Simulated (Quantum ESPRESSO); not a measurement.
Input and output of a self-consistent single point for PbS (I4mm, 2 atoms in the cell) (Quantum ESPRESSO).

Method: PBEsol, PseudoDojo standard norm-conserving (PBESOL) pseudopotentials (plane waves; Quantum ESPRESSO).

```yaml
crystal:
  lattice:
    - [0.00000, 2.95515, 2.95515]
    - [2.95515, 0.00000, 2.95515]
    - [2.95515, 2.95515, 0.00000]
  atoms:
    - { symbol: Pb, position: [0.00846, 0.00846, 0.99154] }
    - { symbol: S, position: [0.50000, 0.50000, 0.50000] }
```

Reference input (self-consistent single point, DFT, PBEsol, plane waves, PseudoDojo standard norm-conserving (PBESOL) pseudopotentials): ecutwfc = 65 Ry; occupations = smearing; smearing = fd; degauss = 0.00147 Ry; potentials = {Pb: Pb.upf, S: S.upf}; K_POINTS = automatic 7 7 7 0 0 0; conv_thr = 1e-10 Ry; mixing_beta = 0.7. This run's input differs from it in these lines:

```diff
@@ -33,3 +33,3 @@
 K_POINTS automatic
-7 7 7  0 0 0
+11 11 11  0 0 0
```

The program printed (abridged):

```
     Self-consistent Calculation

     iteration #  1     ecut=    65.00 Ry     beta= 0.70

     Threshold (ethr) on eigenvalues was too large:
     Diagonalizing with lowered threshold

     total energy              =    -161.62069929 Ry
     estimated scf accuracy    <       0.10680212 Ry

     iteration #  2     ecut=    65.00 Ry     beta= 0.70

     total energy              =    -161.64832751 Ry
     estimated scf accuracy    <       0.08620987 Ry

     iteration #  3     ecut=    65.00 Ry     beta= 0.70

     total energy              =    -161.66601807 Ry
     estimated scf accuracy    <       0.00044699 Ry

   [... 4 blocks of this kind left out ...]

     iteration #  8     ecut=    65.00 Ry     beta= 0.70

     total energy              =    -161.66618654 Ry
     estimated scf accuracy    <          1.1E-09 Ry

     iteration #  9     ecut=    65.00 Ry     beta= 0.70
     End of self-consistent calculation

     Number of k-points >= 100: set verbosity='high' to print the bands.

     the Fermi energy is     8.8867 ev

!    total energy              =    -161.66618654 Ry
     estimated scf accuracy    <          5.5E-11 Ry
     smearing contrib. (-TS)   =      -0.00000000 Ry
     internal energy E=F+TS    =    -161.66618654 Ry

     convergence has been achieved in   9 iterations

     Forces acting on atoms (cartesian axes, Ry/au):

     atom    1 type  1   force =     0.00000000    0.00000000   -0.00105127
     atom    2 type  2   force =     0.00000000    0.00000000    0.00105127

     Total force =     0.001487     Total SCF correction =     0.000036

          total   stress  (Ry/bohr**3)                   (kbar)     P=       -2.86
  -0.00002185   0.00000000   0.00000000           -3.21        0.00        0.00
   0.00000000  -0.00002185  -0.00000000            0.00       -3.21       -0.00
   0.00000000  -0.00000000  -0.00001454            0.00       -0.00       -2.14

   JOB DONE.
```

The run converged in 9 iterations. Against the reference run the free energy goes up by 1.4 meV/atom, the pressure moves little (-0.35 to -0.29 GPa), the largest force hardly changes (0.026 to 0.027 eV/Å) and the gap on the mesh goes from 0.898 to 0.601 eV.

The starting cell has typed, rounded lattice constants, without a prior relaxation at this level. Its lattice was rescaled by up to half a per cent. One atom was moved a little off its site on purpose. Spin-orbit coupling is off. Another mesh or the band path of this cell gives a smaller gap, so this value is not converged in the mesh.

Cost on one core of a shared machine: roughly 2 min.
